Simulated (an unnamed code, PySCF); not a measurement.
Constitutional and geometric isomers with formula CH5BSi. Gas-phase values, no solvent. One relaxed conformer stands for each flexible species; it need not be the lowest. Strings in code marks are SMILES.

Quantity: electronic energy of isomers of CH5BSi relative to `[H]/B=C\[SiH3]`, in kcal/mol. The restricted reference of `B=[SiH]C`, `B[SiH]=C` and `CB=[SiH2]` is unstable towards unrestricted orbitals.

Level 1: frozen-core CCSD(T)/cc-pVQZ // B3LYP-D3(BJ)/def2-TZVP (unnamed code)
Level 2: frozen-core CCSD(T)/cc-pVDZ // B3LYP-D3(BJ)/def2-TZVP (unnamed code)
Level 3: PBE/cc-pVTZ // B3LYP-D3(BJ)/def2-TZVP (unnamed code)
Level 4: B3LYP/LANL2DZ // B3LYP-D3(BJ)/def2-TZVP (PySCF)

| species | level 1 | level 2 | level 3 | level 4 |
|---|---|---|---|---|
| `B1C[SiH2]1` | 9.61 | 8.27 | 3.51 | 9.85 |
| `C=B[SiH3]` | 7.89 | 5.04 | 5.28 | 1.34 |
| `B[SiH]=C` | 15.3 | 11.9 | 12.2 | 5.07 |
| `BC=[SiH2]` | 1.71 | -0.96 | -0.21 | -3.16 |
| `CB=[SiH2]` | 20.3 | 15.2 | 14.2 | 9.23 |
| `B=[SiH]C` | 28.4 | 26.0 | 25.5 | 17.7 |
